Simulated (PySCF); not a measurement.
Computed shifts of a molecule C4H6N2, PySCF with KT2/pcSseg-1, GIAO, gas phase, atoms alike by connectivity averaged where their shifts nearly agree, in ppm (number of nuclei): ¹³C: 144.6 (1), 113.8 (1), 42.8 (1), 21.0 (1). ¹⁵N: 398.0 (1), 283.0 (1). ¹H: 3.62 (3), 2.16 (3). References: ¹³C against TMS (σ = 185.1 ppm); ¹⁵N against NH3 (σ = 266.2 ppm); ¹H against TMS (σ = 31.47 ppm), references at their B3LYP-D3(BJ)/def2-TZVP geometries, non-relativistic. Coordinates come from a PBE0-D3(BJ)/def2-SVP optimisation. A frequency run showed that this geometry is not a minimum. Other conformers were not sampled.

Question: Which structure fits?
A) Cn1ccnc1
B) C/N=C(\C)C#N
C) CC/N=C/C#N
D) C1=NCCN=C1

Answer: B, C/N=C(\C)C#N
